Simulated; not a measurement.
# Adsorbates on Mo(110) at a quarter monolayer

Which adsorbates raise and which lower the work function of Mo(110), and does electronegativity tell?

**Method.** Plane waves with PAW datasets (the program's set soft_2), PBE; unreconstructed slabs of 4 layers at the tabulated experimental lattice constant with the lower two held, one adsorbate in a 2×2 cell relaxed from the site named, 6×6 k-points (12×12 for the clean 1×1 cell), 18 Å of vacuum, dipole correction. The dipole per adsorbate is the change of the cell's dipole; electronegativities are Pauling's.

What came out:

```tsv
system	starting site	electronegativity, adsorbate less metal	clean (eV)	covered (eV)	change (eV)	dipole per adsorbate (D)
K/Mo(110)	hollow	−1.34	4.60	1.65	−2.95	+2.16
Na/Mo(110)	hollow	−1.23	4.60	1.95	−2.64	+1.93
Ba/Mo(110)	hollow	−1.27	4.60	2.08	−2.52	+1.83
Y/Mo(110)	hollow	−0.94	4.60	2.38	−2.21	+1.60
Li/Mo(110)	hollow	−1.18	4.60	2.50	−2.10	+1.54
Mg/Mo(110)	hollow	−0.85	4.60	3.05	−1.54	+1.10
I/Mo(110)	hollow	+0.50	4.60	4.00	−0.60	+0.41
Br/Mo(110)	hollow	+0.80	4.60	4.27	−0.33	+0.21
Cl/Mo(110)	hollow	+1.00	4.60	4.45	−0.15	+0.08
H/Mo(110)	hollow	+0.04	4.60	4.60	0.00	−0.02
Se/Mo(110)	hollow	+0.39	4.60	4.64	+0.04	−0.06
F/Mo(110)	hollow	+1.82	4.60	4.66	+0.07	−0.07
S/Mo(110)	hollow	+0.42	4.60	4.80	+0.20	−0.18
N/Mo(110)	hollow	+0.88	4.60	4.92	+0.33	−0.30
Si/Mo(110)	hollow	−0.26	4.60	4.93	+0.33	−0.30
P/Mo(110)	hollow	+0.03	4.60	5.13	+0.53	−0.44
C/Mo(110)	hollow	+0.39	4.60	5.18	+0.59	−0.49
```

**Reading.** The change runs from −2.95 eV (K/Mo(110)) to +0.59 eV (C/Mo(110)); falls of over 0.15 eV: 8, rises: 5, in between: 4. Over all rows it follows the electronegativity of the adsorbate loosely (correlation 0.82); among the 11 adsorbates with an electronegativity over 1.8 alone the correlation is −0.29. Of the 8 adsorbates whose electronegativity passes the metal's by 0.25 or more, 3 raise it by over 0.15 eV. A positive dipole has its positive end outwards. Worked for K/Mo(110): +2.16 D is +0.450 e·Å, one in 28.1 Å², and the Helmholtz step −180.95 V·Å × p/A is −2.90 eV against a change of −2.95 eV; what is left is a shift on the thin slab's other side.

What the numbers leave out: One starting site was run; real layers may sit elsewhere, sink into the surface or rebuild it. Changes under about 0.15 eV are within the error of slabs this thin. The runs are without spin. The table is a selection: not every member that was run is listed.

Wall times in the study that this comes from, which may hold more runs than are used here (PBE, cutoff 420 eV):

| run | formula | atoms | k-mesh | hardware | runs | wall time |
| --- | --- | --- | --- | --- | --- | --- |
| relaxation of atoms | various | 4 to 37 | 4×4×1 to 12×12×1 | 4 threads of Arm Neoverse V1, shared host | 13 | 25 s to 43 min each |
| relaxation of atoms and DOS | various | 17 to 18 | 6×6×1 | 4 threads of Arm Neoverse V1, shared host | 9 | 5 to 12 min each |
| relaxation of atoms | various | 4 to 37 | 4×4×1 to 12×12×1 | 4 threads of Arm Neoverse V2, shared host | 9 | 20 s to 22 min each |
| relaxation of atoms and DOS | various | 17 | 6×6×1 | 4 threads of Arm Neoverse V2, shared host | 5 | 2.7 to 6.2 min each |
| relaxation of atoms | Mo; Mo4S | 4 to 5 | 12×12×1 | 4 threads of Intel Xeon Platinum 8488C (Sapphire Rapids), shared host | 3 | 14 to 25 s each |
| relaxation of atoms and DOS | BaMo16; Mo16S | 17 | 6×6×1 | 4 threads of Intel Xeon Platinum 8488C (Sapphire Rapids), shared host | 2 | 3.2 to 4.9 min each |
| relaxation of atoms | Mo | 4 | 12×12×1 | 4 threads of Arm Neoverse N1, shared host | 1 | 43 s |
| relaxation of atoms and DOS | LiMo16 | 17 | 6×6×1 | 4 threads of Arm Neoverse N1, shared host | 1 | 9 min |
| relaxation of atoms | LiMo4 | 5 | 12×12×1 | 4 threads of Arm Neoverse N1, overloaded host | 1 | 2.9 min |
| relaxation of atoms | various | 4 to 37 | 4×4×1 to 12×12×1 | 4 threads of Intel Xeon Platinum 8259CL at 2.50GHz (Skylake/Cascade Lake), shared host | 5 | 20 s to 20 min each |
| relaxation of atoms and DOS | MgMo16; MgMo8; Mo16N | 17 to 18 | 6×6×1 | 4 threads of Intel Xeon Platinum 8259CL at 2.50GHz (Skylake/Cascade Lake), shared host | 3 | 5 to 9 min each |
| relaxation of atoms | Mo; Mo4F | 4 to 5 | 12×12×1 | 4 threads of AMD EPYC 7R43 (Zen 3), shared host | 2 | 25 to 42 s each |
| relaxation of atoms and DOS | Mo16F | 17 | 6×6×1 | 4 threads of AMD EPYC 7R43 (Zen 3), shared host | 1 | 4.1 min |

[Logs are printed without paths, hosts, clocks, repeated set-up lines and the standing remarks that a program may print on its own settings, such as how far it seeks lower states.]
